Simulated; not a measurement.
# 2H-HfBr2 monolayer in a perpendicular field

What dipole does a perpendicular field induce in the 2H-HfBr2 monolayer, and does the gap follow? A positive field points along +c.

Main program and level: unnamed code; plane-wave DFT, PBE-D3(BJ), built-in PAW (set soft_1); PAW set soft_1.

## Step 1: Set-up

The cell holds 3 atoms: 2 Br and 1 Hf. Cell: a = 3.798 Å, b = 3.798 Å, c = 38.442 Å, α = 90.0°, β = 90.0°, γ = 120.0°. Vacuum lies along c.

## Step 2: Relaxing the slab

The starting cell is a guess, so the in-plane lattice and the atoms are relaxed first, with the slab cut off from its images along the normal.

input.yaml reads:

```yaml
crystal:
  lattice:
    - [3.7983, 0.0, 0.0]
    - [-1.89915, 3.2894242912, 0.0]
    - [0.0, 0.0, 38.441539051]
  atoms:
    - { symbol: Br, position: [0.3333333333, 0.6666666667, 0.4513346871] }
    - { symbol: Hf, position: [0.0, 0.0, 0.5] }
    - { symbol: Br, position: [0.3333333333, 0.6666666667, 0.5486653129] }
  periodic: [true, true, false]
kpoints:
  mp_grid: { grid: [12, 12, 1] }
hamiltonian:
  xc: pbe
  dispersion: d3bj
  pseudopotentials: { kind: paw, paw: { folder: soft_1 } }
scf:
  occupations: { method: fermi_dirac, width: 0.05 }
  convergence: { dr2_threshold: 1.0e-09 }
relax:
  f_tol: 0.004
  max_steps: 90
  cell: {}
output:
  write_potential: true
  write_density: true
  volumetric_format: npy
```

The run is started by

```sh
> dft run input.yaml --threads 2 --pin off --max-ram 3072MiB --backend cpu --events-out ev --progress --plain --runs-dir out
```

Numbers of over 12 decimals in the logs are rounded to 6 here.

The log of the run:

```text
Warning: relax.cell: scf.convergence.dr2_threshold = 1e-9 eV is looser than the 1.5887314832e-10 eV advised for a relaxation that steers and ends on the stress (1e-10 eV for each atom of the cell: 3, times the square of relax.cell.stress_2d_tol = 0.05 N/m over 13.7 Å (the atoms' height at the walk's start and 5 Å past either face), 3.639e-2 GPa, over a crystal's default 0.05). What an SCF threshold leaves in a stress goes as its square root, and in the free energy as the threshold itself, and one threshold admits the most on a small cell: [figures from the program's tests cut] Set scf.convergence.dr2_threshold to 1.5887314832e-10 eV or tighter. [rest of the remark cut]
Engine: dft, aarch64-unknown-linux-gnu
Pseudopotentials: kind: paw
Pseudopotential: Br, paw, valence charge 7, recommended cutoff 420 eV (normal), soft_1/Br.paw
Pseudopotential: Hf, paw, valence charge 26, recommended cutoff 420 eV (normal), soft_1/Hf.paw
Functional definition: PBE
  parameter kappa = 0.804
  parameter beta = 0.066725
  exchange = pbe_x(kappa = kappa, mu = beta*pi^2/3)
  correlation = pbe_c(beta = beta)
Crystal: 3 atoms, lattice volume = 480.297 Å³
Basis set: ecut = 420 eV, 9405 PW (Γ), exchange–correlation on 54×54×540 points (8 copies of the dense FFT grid, shifted against one another)
Bands: 24, of which v1, the nominal top of the filled ones, is band 20 counted from 1 (19 counted from 0)
Symmetry: 12 space group operations
Space group: P-6m2 (ITA 187), of the structure as read, at distance tolerance 7.8e-5 Å
k-points: 19 of 144 (time reversal used)
Non-local potential: Br, projectors of the file, l = 0: 2, l = 1: 2, l = 2: 2
Non-local potential: Hf, projectors of the file, l = 0: 3, l = 1: 2, l = 2: 2, l = 3: 3
PAW form: soft (Blöchl's): semilocal exchange-correlation on the pseudo side does not see the compensation charge
PAW one-centre angular grid: Br, 110 points (default); XC on 64 Gauss nodes
PAW one-centre angular grid: Hf, 590 points (default); XC on 64 Gauss nodes
Initial density: superposition of atomic densities (neutral atoms: chi_scale 0, normalization atom)
Initial wavefunctions: pseudopotential atomic-orbital guess
Functional: x = pbe(κ = 0.804, μ = 0.219515), c = pbe(β = 0.066725)
iter 1 solved again at ethr=1.93e-3 eV; its pass at ethr=3.10e-3 eV (dr2=7.71e-1 eV) is discarded
SCF iter   1: F=—  HF=-21292.266405 eV  |F-HF|=—  |Δ(HF+E_count)|=         —  Δρ=1.06e-2  dr2=7.81e-1  ethr=1.93e-3  ⟨swp⟩=1.1  Hψ=3555  notcnv=0
preconditioner: auto → Resta (q_TF=auto, 1.803 Å⁻¹)  ε∞=1.7  [insulator: Δε(μ)=0.738 eV  Ē_g=11.664 eV  σ=0.050 eV  W_gap=1.00  n_scr=22 (ndim 8)  ℏωp=9.6 eV  f_vac=0.802  D(μ)=0.00/eV (n_scr^D=0)  ε∞_Penn≈1.7  vacuum switching on, ρ_ref=9.9e-3 e/Å³]
SCF iter   2: F=—  HF=-21292.093886 eV  |F-HF|=—  |Δ(HF+E_count)|=   1.73e-1  Δρ=4.77e-3  dr2=8.51e-2  ethr=1.93e-3  ⟨swp⟩=4.0  Hψ=1064  notcnv=0
SCF iter   3: F=—  HF=-21292.095031 eV  |F-HF|=—  |Δ(HF+E_count)|=   1.15e-3  Δρ=2.16e-3  dr2=3.02e-2  ethr=2.13e-4  ⟨swp⟩=3.4  Hψ=1126  notcnv=0
SCF iter   4: F=—  HF=-21292.088392 eV  |F-HF|=—  |Δ(HF+E_count)|=   6.64e-3  Δρ=9.32e-4  dr2=3.60e-3  ethr=7.55e-5  ⟨swp⟩=2.6  Hψ=1093  notcnv=0
SCF iter   5: F=—  HF=-21292.088865 eV  |F-HF|=—  |Δ(HF+E_count)|=   4.74e-4  Δρ=2.64e-4  dr2=4.79e-4  ethr=9.01e-6  ⟨swp⟩=2.7  Hψ=764  notcnv=0
SCF iter   6: F=—  HF=-21292.088830 eV  |F-HF|=—  |Δ(HF+E_count)|=   3.50e-5  Δρ=6.74e-5  dr2=1.34e-5  ethr=1.20e-6  ⟨swp⟩=3.2  Hψ=979  notcnv=0
SCF iter   7: F=—  HF=-21292.088822 eV  |F-HF|=—  |Δ(HF+E_count)|=   8.69e-6  Δρ=1.76e-5  dr2=1.15e-6  ethr=3.35e-8  ⟨swp⟩=3.4  Hψ=1040  notcnv=0
SCF iter   8: F=—  HF=-21292.088844 eV  |F-HF|=—  |Δ(HF+E_count)|=   2.18e-5  Δρ=4.50e-6  dr2=5.97e-8  ethr=2.86e-9  ⟨swp⟩=3.2  Hψ=892  notcnv=0
SCF iter   9: F=—  HF=-21292.088844 eV  |F-HF|=—  |Δ(HF+E_count)|=   9.24e-8  Δρ=7.03e-7  dr2=2.27e-9  ethr=1.49e-10  ⟨swp⟩=3.0  Hψ=986  notcnv=0
SCF iter  10: F=-21292.088844 eV  HF=-21292.088844 eV  |F-HF|=2.04e-10  |Δ(HF+E_count)|=  6.62e-10  Δρ=7.53e-8  dr2=4.45e-11  ethr=2.50e-12  ⟨swp⟩=11.5  Hψ=3820  notcnv=0
SCF 1 converged in 10 iterations: F = -21292.088844 eV  dr2 = 4.45e-11
  greatest PAW one-centre occupation: 0.998 electrons in one spin orbital (limit 2), on the Hf atom at site 1 (counted from 0), in its partial waves of l = 3
relax step   1: F+E_penalty+E_count = -21292.08884367 eV  Δ(F+E_penalty+E_count) = +0.000e0 eV  max|allowed force component| = 8.927e-1 eV/Å  Δτ_max = 0.0000 Å  P = -7.915 N/m  Ω = 480.297 Å³  fix = [c, alpha, beta]  reactions: c -0.000 N/m  (10 SCF iters, accepted)
Crystal: 3 atoms, lattice volume = 434.692 Å³
Basis set: ecut = 420 eV, 8385 PW (Γ), exchange–correlation on 54×54×540 points (8 copies of the dense FFT grid, shifted against one another)
Initial density: handed on by an earlier stage of this run
Initial wavefunctions: those handed on with the density
iter 1 solved again at ethr=1.05e-3 eV; its pass at ethr=3.10e-3 eV (dr2=4.21e-1 eV) is discarded
SCF iter   1: F=—  HF=-21292.685815 eV  |F-HF|=—  |Δ(HF+E_count)|=         —  Δρ=4.92e-3  dr2=4.20e-1  ethr=1.05e-3  ⟨swp⟩=1.9  Hψ=3529  notcnv=0
preconditioner: auto → Resta (q_TF=auto, 1.833 Å⁻¹)  ε∞=1.7  [insulator: Δε(μ)=1.308 eV  Ē_g=12.263 eV  σ=0.050 eV  W_gap=1.00  n_scr=22 (ndim 8)  ℏωp=10.1 eV  f_vac=0.811  D(μ)=0.00/eV (n_scr^D=0)  ε∞_Penn≈1.7  vacuum switching on, ρ_ref=1.1e-2 e/Å³]
SCF iter   2: F=—  HF=-21292.617791 eV  |F-HF|=—  |Δ(HF+E_count)|=   6.80e-2  Δρ=2.39e-3  dr2=9.01e-2  ethr=1.05e-3  ⟨swp⟩=3.9  Hψ=946  notcnv=0
SCF iter   3: F=—  HF=-21292.595850 eV  |F-HF|=—  |Δ(HF+E_count)|=   2.19e-2  Δρ=8.80e-4  dr2=2.90e-3  ethr=2.25e-4  ⟨swp⟩=3.5  Hψ=1009  notcnv=0
SCF iter   4: F=—  HF=-21292.595454 eV  |F-HF|=—  |Δ(HF+E_count)|=   3.96e-4  Δρ=2.25e-4  dr2=2.25e-4  ethr=7.26e-6  ⟨swp⟩=3.2  Hψ=1025  notcnv=0
SCF iter   5: F=—  HF=-21292.595470 eV  |F-HF|=—  |Δ(HF+E_count)|=   1.55e-5  Δρ=6.25e-5  dr2=1.10e-5  ethr=5.63e-7  ⟨swp⟩=2.9  Hψ=866  notcnv=0
SCF iter   6: F=—  HF=-21292.595466 eV  |F-HF|=—  |Δ(HF+E_count)|=   3.42e-6  Δρ=4.57e-5  dr2=7.38e-6  ethr=2.76e-8  ⟨swp⟩=3.0  Hψ=1088  notcnv=0
SCF iter   7: F=—  HF=-21292.595466 eV  |F-HF|=—  |Δ(HF+E_count)|=   4.88e-7  Δρ=5.71e-6  dr2=6.82e-8  ethr=1.85e-8  ⟨swp⟩=2.6  Hψ=889  notcnv=0
SCF iter   8: F=—  HF=-21292.595476 eV  |F-HF|=—  |Δ(HF+E_count)|=   1.07e-5  Δρ=1.60e-6  dr2=6.30e-9  ethr=1.71e-10  ⟨swp⟩=3.9  Hψ=1231  notcnv=0
SCF iter   9: F=—  HF=-21292.595476 eV  |F-HF|=—  |Δ(HF+E_count)|=   1.38e-8  Δρ=5.87e-7  dr2=1.46e-9  ethr=2.50e-12  ⟨swp⟩=12.4  Hψ=4244  notcnv=0
[...]
preconditioner: auto → Resta (q_TF=auto, 1.866 Å⁻¹)  ε∞=1.7  [insulator: Δε(μ)=0.854 eV  Ē_g=12.271 eV  σ=0.050 eV  W_gap=1.00  n_scr=22 (ndim 8)  ℏωp=10.6 eV  f_vac=0.802  D(μ)=0.00/eV (n_scr^D=0)  ε∞_Penn≈1.7  vacuum switching on, ρ_ref=1.1e-2 e/Å³]
SCF iter   2: F=—  HF=-21292.726814 eV  |F-HF|=—  |Δ(HF+E_count)|=   9.49e-3  Δρ=1.41e-3  dr2=5.85e-3  ethr=9.27e-5  ⟨swp⟩=2.3  Hψ=705  notcnv=0
SCF iter   3: F=—  HF=-21292.726411 eV  |F-HF|=—  |Δ(HF+E_count)|=   4.03e-4  Δρ=3.66e-4  dr2=9.52e-4  ethr=1.46e-5  ⟨swp⟩=2.4  Hψ=819  notcnv=0
SCF iter   4: F=—  HF=-21292.726350 eV  |F-HF|=—  |Δ(HF+E_count)|=   6.06e-5  Δρ=2.05e-4  dr2=3.34e-4  ethr=2.38e-6  ⟨swp⟩=3.3  Hψ=902  notcnv=0
SCF iter   5: F=—  HF=-21292.726292 eV  |F-HF|=—  |Δ(HF+E_count)|=   5.79e-5  Δρ=5.70e-5  dr2=9.90e-6  ethr=8.36e-7  ⟨swp⟩=2.5  Hψ=773  notcnv=0
SCF iter   6: F=—  HF=-21292.726286 eV  |F-HF|=—  |Δ(HF+E_count)|=   6.68e-6  Δρ=1.70e-5  dr2=8.48e-7  ethr=2.48e-8  ⟨swp⟩=3.2  Hψ=1067  notcnv=0
SCF iter   7: F=—  HF=-21292.726305 eV  |F-HF|=—  |Δ(HF+E_count)|=   1.90e-5  Δρ=5.63e-6  dr2=7.87e-8  ethr=2.12e-9  ⟨swp⟩=2.7  Hψ=926  notcnv=0
SCF iter   8: F=—  HF=-21292.726305 eV  |F-HF|=—  |Δ(HF+E_count)|=   8.67e-8  Δρ=1.03e-6  dr2=3.03e-9  ethr=1.97e-10  ⟨swp⟩=3.1  Hψ=916  notcnv=0
SCF iter   9: F=-21292.726305 eV  HF=-21292.726305 eV  |F-HF|=2.58e-10  |Δ(HF+E_count)|=   3.23e-9  Δρ=1.52e-7  dr2=6.45e-11  ethr=2.50e-12  ⟨swp⟩=12.7  Hψ=4227  notcnv=0
SCF 3 converged in 9 iterations: F = -21292.726305 eV  dr2 = 6.45e-11
  greatest PAW one-centre occupation: 0.998 electrons in one spin orbital (limit 2), on the Hf atom at site 1 (counted from 0), in its partial waves of l = 0
relax step   3: F+E_penalty+E_count = -21292.72630485 eV  Δ(F+E_penalty+E_count) = -1.308e-1 eV  max|allowed force component| = 3.897e-2 eV/Å  Δτ_max = 0.1407 Å  P = +0.961 N/m  Ω = 391.101 Å³  energy of the carried Pulay correction = +1.359e-3 eV  fix = [c, alpha, beta]  reactions: c +0.000 N/m  (9 SCF iters, accepted)
[...]
relax step   4: F+E_penalty+E_count = -21292.73250659 eV  Δ(F+E_penalty+E_count) = -6.202e-3 eV  max|allowed force component| = 2.070e-2 eV/Å  Δτ_max = 0.0205 Å  P = -0.264 N/m  Ω = 400.574 Å³  energy of the carried Pulay correction = +1.201e-3 eV  fix = [c, alpha, beta]  reactions: c -0.000 N/m  (8 SCF iters, accepted)
[...]
relax step   5: F+E_penalty+E_count = -21292.73288354 eV  Δ(F+E_penalty+E_count) = -3.769e-4 eV  max|allowed force component| = 3.598e-3 eV/Å  Δτ_max = 0.0006 Å  P = -0.033 N/m  Ω = 399.060 Å³  energy of the carried Pulay correction = +1.226e-3 eV  fix = [c, alpha, beta]  reactions: c -0.000 N/m  (7 SCF iters, accepted)
Basis set: ecut = 420 eV, 7743 PW (Γ), exchange–correlation on 48×48×540 points (8 copies of the dense FFT grid, shifted against one another)
Initial wavefunctions: pseudopotential atomic-orbital guess (no wavefunctions were taken with the density)
iter 1 solved again at ethr=1.89e-7 eV; its pass at ethr=3.10e-3 eV (dr2=7.57e-5 eV) is discarded
SCF iter   1: F=—  HF=-21292.731828 eV  |F-HF|=—  |Δ(HF+E_count)|=         —  Δρ=3.71e-5  dr2=6.29e-7  ethr=1.89e-7  ⟨swp⟩=6.4  Hψ=5439  notcnv=0
preconditioner: auto → Resta (q_TF=auto, 1.859 Å⁻¹)  ε∞=1.7  [insulator: Δε(μ)=0.851 eV  Ē_g=12.301 eV  σ=0.050 eV  W_gap=1.00  n_scr=22 (ndim 8)  ℏωp=10.5 eV  f_vac=0.804  D(μ)=0.00/eV (n_scr^D=0)  ε∞_Penn≈1.7  vacuum switching on, ρ_ref=1.1e-2 e/Å³]
SCF iter   2: F=—  HF=-21292.731830 eV  |F-HF|=—  |Δ(HF+E_count)|=   2.25e-6  Δρ=3.07e-5  dr2=1.85e-6  ethr=1.57e-9  ⟨swp⟩=4.0  Hψ=1343  notcnv=0
SCF iter   3: F=—  HF=-21292.731830 eV  |F-HF|=—  |Δ(HF+E_count)|=   8.20e-8  Δρ=1.25e-5  dr2=2.47e-7  ethr=1.57e-9  ⟨swp⟩=2.3  Hψ=847  notcnv=0
SCF iter   4: F=—  HF=-21292.731830 eV  |F-HF|=—  |Δ(HF+E_count)|=   2.28e-7  Δρ=5.79e-6  dr2=1.58e-7  ethr=6.17e-10  ⟨swp⟩=3.2  Hψ=902  notcnv=0
SCF iter   5: F=—  HF=-21292.731830 eV  |F-HF|=—  |Δ(HF+E_count)|=   2.71e-8  Δρ=2.11e-6  dr2=6.92e-9  ethr=3.95e-10  ⟨swp⟩=2.3  Hψ=742  notcnv=0
SCF iter   6: F=-21292.731830 eV  HF=-21292.731830 eV  |F-HF|=3.17e-10  |Δ(HF+E_count)|=   9.73e-9  Δρ=4.61e-7  dr2=5.29e-10  ethr=2.50e-12  ⟨swp⟩=13.5  Hψ=4847  notcnv=0
SCF 6 converged in 6 iterations: F = -21292.731830 eV  dr2 = 5.29e-10
relax step   6: F+E_penalty+E_count = -21292.73183042 eV  Δ(F+E_penalty+E_count) = +1.053e-3 eV  max|allowed force component| = 3.401e-3 eV/Å  Δτ_max = 0.0000 Å  P = -0.035 N/m  Ω = 399.060 Å³  fix = [c, alpha, beta]  reactions: c -0.000 N/m  stress off target by 3.51e-2 N/m on what of the cell is left free  SCF on the basis re-selected at this cell (its energy is not comparable with the rows above)  (6 SCF iters)
basis re-selected at this cell: Δ(F+E_penalty+E_count) = +1.053e-3 eV, ΔP = -0.002 N/m vs the last step (what re-selecting the basis moved, of the pressure what is left beyond the Pulay correction that the steps carried, after the strain that the cell walked since its last selection, with what the two solves' SCF thresholds leave and, on support functions, any second-order correction that the steps lacked; it is no measure of the basis error at this ecutwfc). The dense FFT grid was sized anew with the basis: this SCF ran on 24×24×270 points, the steps before it on 27×27×270, so part of this shift can come from that change (see relax.cell in the input reference). [rest of the remark cut]
SCF converged after 6 iterations
Free energy (F): -21292.731830 eV
Harris-Foulkes:  -21292.731830 eV  (|F-HF|=3.17e-10)
Internal energy: -21292.731814 eV  (E = F + TS)
E sigma→0 (E₀):  -21292.731822 eV
Entropy (-TS):   -0.000016 eV (-0.005 meV/atom)
Fermi energy:    -3.021798 eV
--- Per-component energies (eV) ---
  E_band       = -768.890104
  E_kinetic    = 671.948582
  E_local      = -122568.411317  (includes V_loc(G=0)·N_el)
  E_nonlocal   = 162.289110
  E_hartree    = 60751.864460
  E_xc         = -660.238435
  E_vxc        = -472.798408  (∫ρ·V_xc dr)
  E_paw        = -12323.253559  (= ΣΔE_a)
  E_vpaw       = -65.651085  (= ΣTr[D̂ρ^β])
  E_aug_tail   = 0.000088  (compensation charges beyond the density's cutoff)
  E_ewald      = 52673.828209
  E_disp       = -0.758953  (pairwise vdW)
  E_smearing   = -0.000016  (= −TS)
  E_closure    = 0.000000  (closes the sum)
  Σ components = -21292.731830   (vs F -21292.731830, Δ=0.00e0)
--- Forces (eV/Å), atoms counted from 1 ---
  atom   1  Br     0.00000000     0.00000000     0.00340133
  atom   2  Hf     0.00000000     0.00000000    -0.00000000
  atom   3  Br     0.00000000     0.00000000    -0.00340133
  max |Σ_I F_I| component: 6.94e-17 eV/Å
--- 2D stress c σ (N/m, compression-positive) ---
       -0.035065       0.000000       0.000000
        0.000000      -0.035065      -0.000000
        0.000000      -0.000000      -0.000000
  P = ½ c Tr σ = -0.0351 N/m
--- Band table (eV; the first three rows and the last of 19) ---
  k-point 0: bands = [... 16 lower, -7.1686, -6.8924, -6.8924, -4.3185, -2.0677, -2.0677, -1.7674, -1.2689]
  k-point 1: bands = [... 16 lower, -7.1799, -7.1619, -7.0000, -4.2774, -2.2461, -1.9924, -1.3950, -1.3746]
  k-point 2: bands = [... 16 lower, -7.7853, -7.2689, -7.2189, -4.2411, -2.4805, -1.7401, -1.4695, -0.8761]
  k-point 18: bands = [... 16 lower, -9.1877, -9.1335, -8.4425, -3.3944, -1.3627, -1.0209, -0.6922, 0.4857]
  the weakly bound empty levels are not read free of the cell's end (no_gap_told)
--- Relaxed structure (5 steps of the walk, 5 accepted, 1 SCFs on fresh bases) ---
  F+E_penalty+E_count = -21292.73183042 eV   max|allowed force component| = 3.401e-3 eV/Å   (the final SCF, on the basis selected at the relaxed cell)
  cell:  # Å, volume = 399.0598 Å³
    - [3.462209, 0.0, 0]
    - [-1.731105, 2.998361, 0]
    - [0, 0, 38.441539051]
  atoms:
    - { symbol: Br, position: [0.333333, 0.666667, 0.451776] }
    - { symbol: Hf, position: [0, -2.878355989888596e-17, 0.5] }
    - { symbol: Br, position: [0.333333, 0.666667, 0.548224] }
```

Elapsed: 72 s, on 2 threads of Arm Neoverse V1, shared host; peak memory 0.68 GiB.

The steps of the relaxation:

```tsv
step	energy less that of the first step (eV)	largest force component (eV/Å)	volume (Å³)
1	0.0000	0.8927	480.30
2	-0.5066	0.4331	434.69
3	-0.6375	0.0390	391.10
4	-0.6437	0.0207	400.57
5	-0.6440	0.0036	399.06
6*	-0.6430	0.0034	399.06
```

Relaxation steps marked * repeat the geometry before them on a plane-wave basis chosen anew for their cell, so energy and pressure can jump there.

Forces are held to the 12 operations that the run works with; a distortion that breaks them can't arise in this run.

```tsv
cell as run	before	after	change
a (Å)	3.798	3.462	-8.8 %
b (Å)	3.798	3.462	-8.8 %
```

The atoms that moved most (Å, along periodic axes as changes of fractional coordinates times the final cell, across vacuum about the mean position):

```tsv
atom	dx	dy	dz	length
Br3	0.000	0.000	-0.017	0.017
Br1	0.000	0.000	0.017	0.017
```

The relaxed structure:

```cif
data_structure
_symmetry_space_group_name_H-M 'P 1'
_symmetry_Int_Tables_number 1
_cell_length_a 3.4622
_cell_length_b 3.4622
_cell_length_c 38.4415
_cell_angle_alpha 90.000
_cell_angle_beta 90.000
_cell_angle_gamma 120.000
_cell_volume 399.06
loop_
_atom_site_label
_atom_site_type_symbol
_atom_site_fract_x
_atom_site_fract_y
_atom_site_fract_z
_atom_site_occupancy
Br1 Br 0.33333 0.66667 0.45178 1
Hf2 Hf 0.00000 0.00000 0.50000 1
Br3 Br 0.33333 0.66667 0.54822 1
```

The lattice constant a goes from 3.798 to 3.462 Å.

(Continued in part 2 of 2.)

[Logs are printed without paths, hosts, clocks, repeated set-up lines and the standing remarks that a program may print on its own settings, such as how far it seeks lower states.]

[Hosts, paths, dates, database ids (printed as entryN), source tags and the programs' standing remarks are cut or masked in the printed files.]

[Maps of the electrostatic potential energy from the program leave out the sawtooth potential of an applied field or a dipole correction, so their vacuum need not be flat; planar profiles and work functions include it.]
